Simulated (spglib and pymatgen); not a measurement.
# Dy6FeBi2 in P-62m

Space group P-62m (No. 189); a = b = 8.3410 Å, c = 4.1889 Å, α = β = 90.00°, γ = 120.00°

```json
[
 {"atom": "Dy", "site": "3g", "symmetry": "m2m", "x": "0.7669", "y": "0.7669", "z": "0.5000"},
 {"atom": "Dy", "site": "3f", "symmetry": "m2m", "x": "0.0000", "y": "0.6039", "z": "0.0000"},
 {"atom": "Fe", "site": "1a", "symmetry": "-62m", "x": "0.0000", "y": "0.0000", "z": "0.0000"},
 {"atom": "Bi", "site": "2d", "symmetry": "-6..", "x": "0.3333", "y": "0.6667", "z": "0.5000"}
]
```

**Question.** Decompose the zone-centre vibrations into irreducible representations and say which are IR or Raman active.

**Answer.** Point group -6m2, 9 atoms in the primitive cell, 27 modes. Γ = 2A1' + 2A2' + 7E' + A1'' + 4A2'' + 2E''. Acoustic: E' + A2''. IR active: 6E' + 3A2''. Raman active: 2A1' + 6E' + 2E''. Silent: 2A2' + A1''. (Labels as in phonopy's character tables, standard setting.)

The structure is the DFT-relaxed one (GGA, GGA+U or r2SCAN) of Materials Project entry mp-1205871. Worked out with spglib and pymatgen to 0.01 Å.
